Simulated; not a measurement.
# Transmission past a defect: armchair graphene nanoribbon (N = 4, H edges), Fe placed on top of one C, part 2 of 4

Aim: how much does this defect scatter, and at which energies?

DFT PBE, plane waves, PAW; relaxation of a wire's period (the session's first sound run).

So far. Step 2 (The relaxed wire): The cell's length comes to 4.324 Å with spin left out.

**3. The perfect wire**

This step: DFT PBE, plane waves, PAW; channels and complex bands of a perfect wire.

At the relaxed period the Bloch states of the perfect wire are found at each energy: those that move forward count the open channels, and those that decay describe how a disturbance dies away inside the wire itself. An energy step of 0.05 eV is too coarse for the program's thermal average, and saves time.

Contents of input.yaml:

```yaml
crystal:
  lattice:
    - [12.543, 0.0, 0.0]
    - [0.0, 7.0, 0.0]
    - [0.0, 0.0, 4.3239214797]
  atoms:
    - { symbol: C, position: [0.354757899, 0.5, 0.00825747] }
    - { symbol: C, position: [0.548978844, 0.5, 0.999325096] }
    - { symbol: C, position: [0.354757899, 0.5, 0.325075863] }
    - { symbol: C, position: [0.548978844, 0.5, 0.334008237] }
    - { symbol: H, position: [0.721727161, 0.5, 0.389700595] }
    - { symbol: H, position: [0.278237966, 0.5, 0.443632738] }
    - { symbol: C, position: [0.450986283, 0.5, 0.499325096] }
    - { symbol: C, position: [0.645207228, 0.5, 0.50825747] }
    - { symbol: C, position: [0.450986283, 0.5, 0.834008237] }
    - { symbol: C, position: [0.645207228, 0.5, 0.825075863] }
    - { symbol: H, position: [0.278237966, 0.5, 0.889700595] }
    - { symbol: H, position: [0.721727161, 0.5, 0.943632738] }
kpoints:
  mp_grid: { grid: [1, 1, 19] }
scf:
  occupations: { method: fermi_dirac, width: 0.05 }
hamiltonian:
  xc: pbe
output:
  transmission:
    e_range: [-1.5, 1.5]
    de: 0.05
    kmesh: [1, 1]
    reduced_basis: true
    leads: [[0, 0]]
basis:
  ecutwfc: "340 eV"
```

Command:

```console
dft run input.yaml --threads 8 --pin off --max-ram 16384MiB --backend cpu --events-out ev --progress --plain --runs-dir out
```

Numbers of over 12 decimals in the logs are rounded to 6 here.

The program printed:

```text
Warning: basis.ecutwfc = 340 eV is below the records' recommended 420 eV, and the density's cutoff is lower with it unless basis.ecutrho_ratio is high enough to keep the records' density cutoff: compare with a run at a higher cutoff
[...]
Crystal: 12 atoms, lattice volume = 379.645 Å³
Basis set: ecut = 340 eV, 5417 PW (Γ)
Bands: 30, of which v1, the nominal top of the filled ones, is band 18 counted from 1 (17 counted from 0)
Symmetry: 8 space group operations
[...]
k-points: 10 of 19
[...]
SCF iter   1: F=—  HF=-2070.469370 eV  |F-HF|=—  |Δ(HF+E_count)|=         —  Δρ=2.83e-3  dr2=4.79e-2  ethr=1.77e-3  ⟨swp⟩=6.4  Hψ=1631  notcnv=0  defer=16
[...]
SCF iter   6: F=-2070.464839 eV  HF=-2070.464839 eV  |F-HF|=1.64e-8  |Δ(HF+E_count)|=   1.94e-6  Δρ=3.74e-6  dr2=3.16e-8  ethr=2.78e-10  ⟨swp⟩=13.5  Hψ=1790  notcnv=0
SCF 1 converged in 6 iterations: F = -2070.464839 eV  dr2 = 3.16e-8
[...]
transmission: 5 of 30 steps passed
transmission: 10 of 30 steps passed
[...]
transmission: 30 of 30 steps passed
SCF converged after 6 iterations
Free energy (F): -2070.464839 eV
[...]
Internal energy: -2070.464839 eV  (E = F + TS)
E sigma→0 (E₀):  -2070.464839 eV
Fermi energy:    -1.614360 eV
[...]
--- Band table (eV; the first three rows and the last of 10) ---
  k-point 0: bands = [... 14 lower, -5.7490, -5.0872, -3.0160, -2.8574, -0.3943, -0.2800, 1.1237, 1.7328, ... 8 higher]
  k-point 1: bands = [... 14 lower, -5.7583, -5.1234, -3.1399, -2.8863, -0.2695, -0.2586, 1.1445, 1.7549, ... 8 higher]
  k-point 2: bands = [... 14 lower, -5.7964, -5.2282, -3.4511, -2.9710, -0.2353, 0.0881, 1.2070, 1.8203, ... 8 higher]
  k-point 9: bands = [... 14 lower, -6.7426, -6.4083, -4.7454, -4.5047, 0.9105, 1.1977, 2.8373, 3.1873, ... 8 higher]
--- Transmission ---
  basis      : 625 plane waves across, 5 finite elements along
  points     : 1, standing for a mesh of 1 x 1
  energies   : 61 from -1.500000 to 1.500000 eV about the Fermi level, 0.050000 eV apart; the leads are filled to 0.000000 eV, and channels, transmission and decay are at 0.000000 eV
  crystal 0  : C8H4, at the sites [0, 0], period 4.3239 Å: whole cells are its period
    offset         : up to 0.0000 Å between an atom of the period and one for which it stands
    channels       : 0.000000e0 a spin
    conductance    : none, the energies end too early or step too widely for 300 K: set another output.transmission.e_range or a lower de, or, where they end at an eighth of basis.ecutwfc, a higher one
    slowest decay  : 0.1662 /Å at (0.0000, 0.0000)
```

Run time: 12 s. Hardware: 8 threads of Arm Neoverse V2, shared host; peak memory 1.2 GiB.

This step gave:

- channels at the energy nearest the Fermi level, one spin: 0
- slowest decay in the lead at the energy nearest the Fermi level: 0.1662 Å⁻¹
- band gap: 2.463 eV

Table of open channels of the lead, one spin by energy, zero at the Fermi level:

```tsv
energy (eV)	open channels of the lead, one spin
-1.50	2
-1.40	1
-1.35	1
-1.25	0
-1.20	0
-1.10	0
-1.00	0
-0.95	0
-0.85	0
-0.75	0
-0.70	0
-0.60	0
-0.55	0
-0.45	0
-0.35	0
-0.30	0
-0.20	0
-0.10	0
-0.05	0
0.00	0
0.05	0
0.10	0
0.20	0
0.30	0
0.35	0
0.45	0
0.55	0
0.60	0
0.70	0
0.75	0
0.85	0
0.95	0
1.00	0
1.10	0
1.20	0
1.25	1
1.35	2
1.40	2
1.50	2
```

The slowest values at each energy, most degenerate partners merged, listed up to 1.5 1/Å. The Im kz of the slowest decaying states by energy, zero at the Fermi level:

```tsv
energy (eV)	decay 1 (Å⁻¹)	decay 2 (Å⁻¹)	decay 3 (Å⁻¹)	decay 4 (Å⁻¹)
-1.50	0.460	0.480	0.554	0.878
-1.35	0.0529	0.469	0.486	0.557
-1.20	0.0936	0.102	0.478	0.492
-1.05	0.118	0.200	0.486	0.497
-0.90	0.135	0.263	0.493	0.501
-0.75	0.147	0.313	0.499	0.505
-0.60	0.156	0.358	0.505	0.509
-0.45	0.162	0.402	0.510	0.512
-0.30	0.166	0.457	0.514	0.514
-0.15	0.167	0.512	0.517	0.517
0.00	0.166	0.504	0.518	0.520
0.15	0.163	0.494	0.520	0.522
0.30	0.158	0.481	0.521	0.524
0.45	0.150	0.466	0.522	0.525
0.60	0.140	0.448	0.522	0.525
0.75	0.126	0.426	0.522	0.525
0.90	0.106	0.399	0.522	0.524
1.05	0.0787	0.364	0.521	0.523
1.20	0.0198	0.314	0.520	0.520
1.35	0.409	0.517	0.519	0.563
1.50	0.438	0.513	0.518	0.561
```

By hand: a barrier of this wire, of length L, would pass T ∝ exp(−2κL) at this energy; with κ = 0.166 Å⁻¹ one decade takes ln 10 / (2κ) = 6.93 Å.

At the computed energy nearest the Fermi level there are 0 channels a spin; the gap is 2.46 eV.

(Part 2 of 4 ends here.)

[Logs are printed without paths, hosts, clocks, repeated set-up lines and the standing remarks that a program may print on its own settings, such as how far it seeks lower states.]

[Hosts, paths, dates, database ids (printed as entryN), source tags and the programs' standing remarks are cut or masked in the printed files.]
